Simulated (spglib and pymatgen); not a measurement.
Space group Amm2 (No. 38); a = 8.7360 Å, b = 5.5436 Å, c = 9.2562 Å, α = 90.00°, β = 90.00°, γ = 90.00°

| atom | site | symmetry | x | y | z |
|---|---|---|---|---|---|
| Mg | 4c | .m. | 0.3146 | 0.0000 | 0.3315 |
| Mg | 4c | .m. | 0.1856 | 0.0000 | 0.6661 |
| Al | 2b | mm2 | 0.5000 | 0.5000 | 0.3370 |
| Al | 4d | m.. | 0.0000 | 0.2367 | 0.4162 |
| Al | 2a | mm2 | 0.0000 | 0.0000 | 0.1702 |
| Ag | 4c | .m. | 0.2383 | 0.0000 | 0.9892 |
| Ag | 4e | m.. | 0.5000 | 0.2542 | 0.0935 |

List all atoms of the conventional cell.

24 atoms, in fractional coordinates:

```
atom       x       y       z
----  ------  ------  ------
Mg    0.3146  0.0000  0.3315
Mg    0.3146  0.5000  0.8315
Mg    0.6854  0.0000  0.3315
Mg    0.6854  0.5000  0.8315
Mg    0.1856  0.0000  0.6661
Mg    0.1856  0.5000  0.1661
Mg    0.8144  0.0000  0.6661
Mg    0.8144  0.5000  0.1661
Al    0.5000  0.0000  0.8370
Al    0.5000  0.5000  0.3370
Al    0.0000  0.2367  0.4162
Al    0.0000  0.2633  0.9162
Al    0.0000  0.7367  0.9162
Al    0.0000  0.7633  0.4162
Al    0.0000  0.0000  0.1702
Al    0.0000  0.5000  0.6702
Ag    0.2383  0.0000  0.9892
Ag    0.2383  0.5000  0.4892
Ag    0.7617  0.0000  0.9892
Ag    0.7617  0.5000  0.4892
Ag    0.5000  0.2458  0.5935
Ag    0.5000  0.2542  0.0935
Ag    0.5000  0.7458  0.0935
Ag    0.5000  0.7542  0.5935
```

Structure: Materials Project mp-1222060, relaxed with DFT. (spglib and pymatgen; tolerance 0.01 Å.)
